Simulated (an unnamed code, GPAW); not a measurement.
# Dielectric function and optical constants of Ni2PtSe2 (model structure)

Aim: the dielectric function of Ni2PtSe2 (model structure), and the optical constants that follow from it. The structure is a model built here, which may or may not match a known phase. It was built so: 1 of the 3 Ni atoms of the cell replaced by Pt in the R32 structure of Ni3Se2. The cell is first relaxed with the unnamed code.

Method: DFT, RPBE, plane-wave PAW (GPAW data sets), scalar-relativistic, RPA, optical limit, in GPAW 26.7.0.

Report form: the programs' logs are mostly left out.

## (1) The structure

It takes space group C2 (No. 5, monoclinic). The conventional cell has a = 6.067 Å, b = 6.137 Å, c = 4.315 Å, α = 90.00°, β = 90.92°, γ = 90.00°. Nearest to Pt lie 4 Se at 2.40 to 2.42 Å and 4 Ni at 2.62 to 2.66 Å. Nearest to Se lie 2 Pt at 2.40 to 2.42 Å and 4 Ni at 2.40 to 2.42 Å. Ni has 4 Se at 2.40 to 2.42 Å and 2 Pt at 2.62 to 2.66 Å and 2 Ni at 2.62 to 2.66 Å nearest. 1 of the 3 Ni atoms of the cell replaced by Pt in the R32 structure of Ni3Se2. Farther neighbours and most contacts between anions are not listed.

## (2) Relaxation

Spectra hang on bond lengths, so the cell is first brought to its minimum.

This step: DFT, RPBE, plane-wave PAW, default files, scalar-relativistic, relaxation (unnamed code).

Input file input.yaml:

```yaml
crystal:
  lattice:
    - [3.06829828, 1.77148284, 2.46274162]
    - [-3.06829828, 1.77148284, 2.46274162]
    - [0.0, -3.54296568, 2.46274162]
  atoms:
    - { symbol: Pt, position: [0.25, 0.75, 0.5] }
    - { symbol: Se, position: [0.75, 0.75, 0.75] }
    - { symbol: Se, position: [0.25, 0.25, 0.25] }
    - { symbol: Ni, position: [0.75, 0.5, 0.25], spin: 1.0 }
    - { symbol: Ni, position: [0.5, 0.25, 0.75], spin: 1.0 }
magnetization:
  spin_polarized: true
kpoints:
  mp_grid: { grid: [5, 5, 5] }
scf:
  occupations: { method: fermi_dirac, width: 0.05 }
hamiltonian:
  xc: rpbe
output:
  forces: true
  stress: true
relax:
  f_tol: 0.02
  max_steps: 50
  cell: {}
```

The run is started by

```
> dft run input.yaml --threads 1 --pin off --max-ram 4096MiB --backend cpu --events-out ev --progress --plain --runs-dir out
```

Wall time 2.3 min (1 thread of Intel Xeon 6975P-C (Granite Rapids), shared host); peak memory 0.59 GiB.

Relaxation path:

```tsv
step	energy less that of the first step (eV)	largest force component (eV/Å)	pressure (GPa)	volume (Å³)
1	0.0000	1.1831	12.36	80.32
2	-0.3296	0.3207	1.24	85.58
3	-0.3450	0.1312	0.24	86.00
4	-0.3489	0.0329	0.00	86.00
5	-0.3499	0.0030	0.00	85.94
6	-0.3500	0.0026	0.01	85.93
7*	-0.3513	0.0026	-0.01	85.93
```

Relaxation steps marked * repeat the geometry before them on a plane-wave basis chosen anew for their cell, so energy and pressure can jump there.

Forces are held to the 2 operations that the run works with; a distortion that breaks them can't arise in this run.

```tsv
cell as run	before	after	change
a (Å)	4.315	4.453	+3.2 %
b (Å)	4.315	4.453	+3.2 %
c (Å)	4.315	4.336	+0.5 %
α (°)	90.65	91.00	+0.4 %
β (°)	90.65	91.00	+0.4 %
γ (°)	90.65	90.14	-0.6 %
volume (Å³/atom)	16.06	17.19	+7.0 %
```

The atoms that moved most (Å, as changes of fractional coordinates times the final cell):

```tsv
atom	dx	dy	dz	length
Se3	0.005	0.071	-0.067	0.098
Se2	0.005	-0.071	0.067	0.098
Ni5	-0.001	0.028	0.004	0.028
Ni4	-0.001	-0.028	-0.004	0.028
Pt1	-0.009	0.000	0.000	0.009
```

Final coordinates:

```
Pt Se Ni
1.0
     3.15219    1.84627    2.54558
    -3.15219    1.84627    2.54558
     0.00000   -3.57157    2.45855
Pt Se Ni
1 2 2
Direct
  0.24851 0.75149 0.50000
  0.75322 0.75155 0.77245
  0.24845 0.24678 0.22755
  0.74682 0.49699 0.25463
  0.50301 0.25318 0.74537
```

The relaxation ends with a largest force component of 0.0026 eV/Å and a pressure of -0.01 GPa. The starting moments have collapsed: the run ends non-magnetic.

## (3) Ground state

First the ground state: is it a metal or has it a gap?

This step: DFT, RPBE, plane-wave PAW (GPAW data sets), scalar-relativistic, ground state (GPAW 26.7.0).

Input file gs.py:

```python
from ase import Atoms
from ase.dft.bandgap import bandgap
from gpaw import GPAW, PW, FermiDirac

atoms = Atoms(['Pt', 'Se', 'Se', 'Ni', 'Ni'],
              cell=[[3.15218781, 1.84627280, 2.54557560],
                    [-3.15218781, 1.84627280, 2.54557560],
                    [0.00000000, -3.57156738, 2.45855437]],
              scaled_positions=[[0.24851214, 0.75148786, 0.50000000],
                                [0.75321619, 0.75155317, 0.77245498],
                                [0.24844683, 0.24678381, 0.22754502],
                                [0.74681871, 0.49699387, 0.25463453],
                                [0.50300613, 0.25318129, 0.74536547]],
              pbc=[True, True, True])
atoms.set_initial_magnetic_moments([0.0, 0.0, 0.0, 1.0, 1.0])
atoms.calc = GPAW(mode=PW(450), xc='RPBE', kpts={'size': (5, 5, 5), 'gamma': True},
                  occupations=FermiDirac(0.05), maxiter=150, txt='gs.txt')
print('energy (eV)', atoms.get_potential_energy())
print('Fermi level (eV)', atoms.calc.get_fermi_level())
print('valence electrons', atoms.calc.get_number_of_electrons())
print('gap (eV)', bandgap(atoms.calc, output=None)[0])
print('direct gap (eV)', bandgap(atoms.calc, direct=True, output=None)[0])
print('moments', atoms.get_magnetic_moments().round(3).tolist())
atoms.calc.write('gs.gpw')
```

The run is started by

```
> OMP_NUM_THREADS=1 python gs.py
```

Read-outs, printed or worked out from the files:

* energy: -26.37 eV
* Fermi energy: 7.981 eV
* electrons: 60

There are states at the Fermi level within the smearing, so the occupations stay smeared and the carriers get a Drude term.

## (4) Bands for the response

At the fixed density, many empty bands are solved on the mesh of the response, since the spectrum sums over them.

This step: DFT, RPBE, plane-wave PAW (GPAW data sets), scalar-relativistic, bands at fixed density (GPAW 26.7.0).

Input file nscf.py:

```python
from ase.dft.bandgap import bandgap
from gpaw import GPAW, FermiDirac

calc = GPAW('gs.gpw').fixed_density(kpts={'size': (8, 8, 8), 'gamma': True}, nbands=55, convergence={'bands': 49},
                                    occupations=FermiDirac(0.05), txt='nscf.txt')
print('gap (eV)', bandgap(calc, output=None)[0])
print('direct gap (eV)', bandgap(calc, direct=True, output=None)[0])
calc.write('full.gpw', mode='all')
```

The run is started by

```
> OMP_NUM_THREADS=1 python nscf.py
```

## (5) Dielectric function, RPA

Local fields let the induced charge screen the field inside the cell, which as a rule lowers ε, most along directions where the density is uneven.

This step: DFT, RPBE, plane-wave PAW (GPAW data sets), scalar-relativistic, RPA, optical limit (GPAW 26.7.0).

Input file df.py:

```python
from gpaw.response.df import DielectricFunction

df = DielectricFunction('full.gpw', frequencies={'type': 'nonlinear', 'domega0': 0.03, 'omega2': 8},
                        ecut=80,
                        eta=0.2,
                        nbands=49,
                        rate=0.03,
                        txt='df.txt')
for direction in ['x', 'y', 'z']:
    df.get_dielectric_function(xc='RPA', direction=direction, filename=f'df_{direction}.csv')
```

The run is started by

```
> OMP_NUM_THREADS=1 python df.py
```

Some rows of df_x.csv (energy; Re and Im without local fields; Re and Im with them):

```text
0.000000, 11300.634472, 0.000000, 11300.020994, 0.000000
0.460735, -2.399342, 38.419949, -2.986145, 38.352493
0.943989, 2.885818, 37.965029, 2.259265, 37.866417
1.451455, -4.794118, 24.140137, -5.324140, 23.784061
1.984998, -3.623421, 14.081855, -3.935589, 13.782910
2.546682, -1.235512, 9.778796, -1.628832, 9.581121
3.138794, 0.344269, 7.372065, -0.079764, 7.143001
3.763875, 1.104323, 7.819241, 0.685879, 7.470693
4.424758, 0.745267, 6.604958, 0.393313, 6.255944
5.124608, 0.871785, 6.088176, 0.531842, 5.676904
5.866977, 0.482583, 5.667818, 0.209679, 5.193922
6.655862, 0.540925, 5.082609, 0.223753, 4.439997
7.495775, 0.052033, 4.919819, 0.048223, 4.179023
8.391833, -0.625681, 5.004775, -0.181944, 4.298166
9.349861, -1.350738, 3.626813, -0.967993, 3.454203
10.376517, -1.022919, 3.044588, -0.765174, 2.808447
11.479449, -1.095896, 2.584411, -0.788721, 2.394719
12.667487, -1.120543, 1.891394, -0.863115, 1.840753
13.950874, -0.860129, 1.519776, -0.619631, 1.425588
```

The Im ε has structure finer than the step of the table below, so its rows give means over 0.5 eV, whole bins alone (the curve runs from 0.305 to 14.9 eV). Peaks (eV: height): E ∥ y 0.81: 45.1; E ∥ z 0.85: 32.6.

Sum at mesh points, not converged in k. Table of Im ε by photon energy; means over each step:

```tsv
photon energy (eV)	E ∥ x	E ∥ y	E ∥ z
1.0	36.4	37.7	30.4
1.5	22.8	22.3	20.6
2.0	13.8	13.5	13.8
2.5	9.79	9.22	9.48
3.0	7.64	7.20	7.31
3.5	7.11	6.42	5.88
4.0	6.90	5.86	5.86
4.5	6.13	5.75	5.72
5.0	5.73	6.10	5.64
5.5	5.47	5.73	5.24
6.0	5.06	5.39	4.92
6.5	4.55	4.70	4.58
7.0	4.42	4.32	4.68
7.5	4.17	4.16	4.50
8.0	4.24	3.95	4.34
8.5	4.26	3.85	4.24
9.0	3.94	3.57	3.87
9.5	3.29	3.32	3.51
10.0	2.90	3.15	3.21
10.5	2.72	2.92	3.05
11.0	2.53	2.82	2.79
11.5	2.38	2.63	2.56
12.0	2.17	2.21	2.30
12.5	1.94	1.94	2.12
13.0	1.67	1.69	1.91
13.5	1.53	1.49	1.69
14.0	1.41	1.37	1.51
14.5	1.28	1.29	1.37
```

Values under 1 per cm are given as 1; sum at mesh points, not converged in k. The absorption coefficient by photon energy:

```tsv
photon energy (eV)	E ∥ x (1/cm)	E ∥ y (1/cm)	E ∥ z (1/cm)
0.492	2.2e5	1.8e5	2.1e5
1.010	4.3e5	4.5e5	3.9e5
1.486	5.7e5	5.6e5	5.2e5
1.985	6.1e5	6.0e5	5.9e5
2.508	6.1e5	6.0e5	6.0e5
3.018	6.1e5	5.9e5	6.1e5
3.510	6.2e5	6.0e5	5.6e5
3.980	7.4e5	6.5e5	6.2e5
4.516	7.8e5	6.8e5	6.8e5
4.981	8.2e5	8.0e5	7.7e5
5.515	9.0e5	9.0e5	8.4e5
6.021	9.7e5	9.9e5	8.9e5
6.494	9.8e5	1.0e6	9.2e5
6.985	1.0e6	1.0e6	1.0e6
7.496	1.1e6	1.1e6	1.1e6
8.026	1.2e6	1.1e6	1.2e6
8.516	1.3e6	1.2e6	1.3e6
9.023	1.4e6	1.3e6	1.3e6
9.483	1.4e6	1.3e6	1.4e6
10.026	1.4e6	1.4e6	1.4e6
10.519	1.4e6	1.4e6	1.5e6
11.029	1.4e6	1.5e6	1.5e6
11.479	1.5e6	1.6e6	1.5e6
12.023	1.5e6	1.6e6	1.5e6
12.504	1.5e6	1.5e6	1.6e6
13.000	1.5e6	1.5e6	1.6e6
13.512	1.5e6	1.5e6	1.6e6
14.040	1.5e6	1.4e6	1.5e6
14.493	1.5e6	1.4e6	1.5e6
```

Sum at mesh points, not converged in k. The Im ε, E ∥ x by photon energy; read off at these points:

```tsv
photon energy (eV)	without local fields	with local fields
0.50	38.6	38.5
0.72	41.9	41.8
1.00	36.7	36.5
1.50	22.9	22.5
2.00	13.9	13.6
2.50	9.94	9.75
3.00	7.73	7.51
3.50	7.25	6.99
4.00	7.21	6.86
4.50	6.50	6.15
5.00	6.12	5.71
5.50	5.90	5.46
6.00	5.58	5.12
6.50	5.12	4.54
7.00	5.19	4.43
7.50	4.91	4.17
8.00	5.10	4.26
8.50	4.90	4.25
9.00	4.27	3.96
9.50	3.44	3.28
10.00	3.09	2.88
10.50	2.95	2.73
11.00	2.77	2.53
11.50	2.57	2.38
12.00	2.32	2.18
12.50	2.00	1.94
13.00	1.73	1.65
13.50	1.62	1.54
14.00	1.51	1.42
14.50	1.38	1.27
```

Sum at mesh points, not converged in k. Reflectivity at normal incidence against photon energy; read off at these points:

```tsv
photon energy (eV)	E ∥ x (%)	E ∥ y (%)	E ∥ z (%)
0.50	62.9	59.6	63.1
1.00	62.5	63.5	59.4
1.50	60.5	59.6	56.6
2.00	54.0	53.7	52.2
2.50	45.9	45.5	45.2
3.00	39.3	38.0	39.6
3.50	33.7	32.6	30.6
4.00	35.2	30.6	29.6
4.50	32.9	28.3	28.6
5.00	31.1	30.5	29.3
5.50	31.4	31.0	28.7
6.00	30.9	31.2	27.8
6.50	28.9	30.4	26.3
7.00	28.4	28.0	26.8
7.50	28.1	28.8	28.4
8.00	27.5	26.9	27.1
8.50	30.1	28.4	29.7
9.00	32.9	29.2	29.9
9.22	33.6	28.4	30.0
9.50	33.0	27.6	29.6
10.00	30.8	28.4	29.1
10.50	31.0	29.4	29.5
11.00	29.6	28.5	30.2
11.50	30.9	32.0	30.5
12.00	31.0	33.0	30.5
12.50	32.5	32.6	30.9
12.75	33.0	32.8	31.2
13.00	32.0	32.6	31.3
13.50	31.1	31.4	32.0
14.00	30.3	29.5	31.1
14.50	30.4	27.9	30.4
```

Sum at mesh points, not converged in k. The loss function −Im 1/ε at q → 0 by energy loss; read off at these points:

```tsv
energy loss (eV)	E ∥ x	E ∥ y	E ∥ z
0.5	0.0259	0.0231	0.0345
1.0	0.0273	0.0264	0.0316
1.5	0.0419	0.0433	0.0480
2.0	0.0679	0.0692	0.0697
2.5	0.0994	0.105	0.104
3.0	0.132	0.140	0.136
3.5	0.141	0.155	0.173
4.0	0.146	0.169	0.163
4.5	0.162	0.161	0.164
5.0	0.174	0.157	0.171
5.5	0.183	0.174	0.187
6.0	0.195	0.182	0.198
6.5	0.220	0.214	0.214
7.0	0.225	0.232	0.207
7.5	0.240	0.238	0.220
8.0	0.234	0.252	0.229
8.5	0.234	0.260	0.235
9.0	0.242	0.275	0.255
9.5	0.282	0.298	0.279
10.0	0.324	0.312	0.304
10.5	0.338	0.329	0.316
11.0	0.369	0.341	0.338
11.5	0.378	0.340	0.359
12.0	0.405	0.386	0.394
12.5	0.432	0.431	0.417
13.0	0.498	0.482	0.450
13.5	0.542	0.552	0.490
14.0	0.593	0.624	0.550
14.5	0.651	0.688	0.614
```

Optical constants at common wavelengths, from n + ik = √ε:

```tsv
wavelength (nm)	n x	k x	R (%) x	1/α x	n y	k y	R (%) y	1/α y
1550	4.88	4.221	62.7	29 nm	5.36	4.210	63.1	29 nm
1064	3.87	4.172	62.4	20 nm	3.77	4.064	61.6	21 nm
532	2.04	2.580	48.7	16 nm	1.99	2.543	48.3	17 nm
365	1.95	1.775	34.2	16 nm	1.87	1.728	33.4	17 nm
308	1.87	1.811	35.0	14 nm	1.82	1.580	30.3	16 nm
248	1.77	1.613	31.1	12 nm	1.93	1.588	30.5	12 nm
193	1.53	1.496	29.1	10 nm	1.53	1.564	30.8	9.8 nm
```

A polished face would reflect 50 % of daylight and look faintly yellow (CIE x = 0.331, y = 0.346 under D65).

## (6) What came out

At this level (RPBE, RPA) Ni2PtSe2 is a metal. The mesh is too coarse to trust the carriers' weight, the reflectivity or the colour to better than tens of per cent. The cell grew by 7.0 % in volume. A polished face would reflect 50 % of daylight and look faintly yellow (CIE x = 0.331, y = 0.346 under D65). The carriers' damping of 0.03 eV is typed, not computed; it shapes the response at the lowest energies. Spin-orbit coupling is left out although heavy atoms are present. The magnetic state comes from one start and need not be the lowest. The curves end at 15 eV, about where the summed bands run out. In this version of GPAW the matrix elements of the optical limit are incomplete, which can lower ε − 1 by up to a tenth where first-row anions or d states rule, and shift it by more in d metals. GPAW's carrier term has the form −ωp²/(ω + i·rate)², which damps like twice the rate and fails at low energy, so the curves leave the lowest energies out. The sum runs over mesh points 0.18 Å⁻¹ apart with no interpolation, so peaks are partly noise of the mesh, and the Drude plasma energy, a sum over the Fermi surface, isn't converged.

[Machine, clock and banner lines and Python warnings are left out of the logs.]

[Logs are printed without paths, hosts, clocks, repeated set-up lines and the standing remarks that a program may print on its own settings, such as how far it seeks lower states.]

[Hosts, paths, dates, database ids (printed as entryN), source tags and the programs' standing remarks are cut or masked in the printed files.]
